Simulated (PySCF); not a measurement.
Gas-phase reaction: 2 AlH3.NH3 ⇌ Al2H6 + 3 H2 + N2

Method: PySCF energies plus ideal-gas RRHO corrections (1 bar). † marks an energy on the PBE0/def2-TZVP geometry and frequencies; other levels use their own. MP2 freezes the core. 6-31G* has spherical d functions here. All species are closed-shell singlets. Adducts (AlH3.NH3) have no counterpoise correction, and HF, PBE, BLYP, B3LYP and PBE0 lack dispersion. AlH3.NH3, Al2H6: computed as isolated molecules; such fragments, hydroxides, amides, oligomers or adducts are transient or little studied in the gas. MP2 isn't extrapolated to the basis-set limit; its ΔH°(298 K) is 174.7 kJ in def2-SVP and 170.5 kJ in def2-TZVPP. The harmonic model lacks anharmonicity and excited electronic states, which grow with temperature; levels with a mode under 35 cm⁻¹ are left out.

```tsv
level	ΔE electronic, kJ	ΔH°(298 K), kJ	ΔS°(298 K), J/K	ΔG°(2500 K), kJ
HF/6-31G*	251	162	316	-679
HF/def2-TZVP†	238	156	318	-681
MP2/def2-SVP†	256	175	318	-662
PBE/def2-SVP	296	218	320	-617
PBE/def2-TZVP†	260	179	318	-658
PBE0/def2-QZVP†	302	221	318	-616
PBE0/def2-SVP†	331	250	318	-587
r2SCAN/def2-TZVP†	270	189	318	-648
ωB97M-V/def2-TZVP†	267	185	318	-651
ωB97X-V/def2-TZVP†	268	187	318	-650
```
ΔH° is lowest at HF/def2-TZVP† and highest at PBE0/def2-SVP†. No reference value is set beside these.
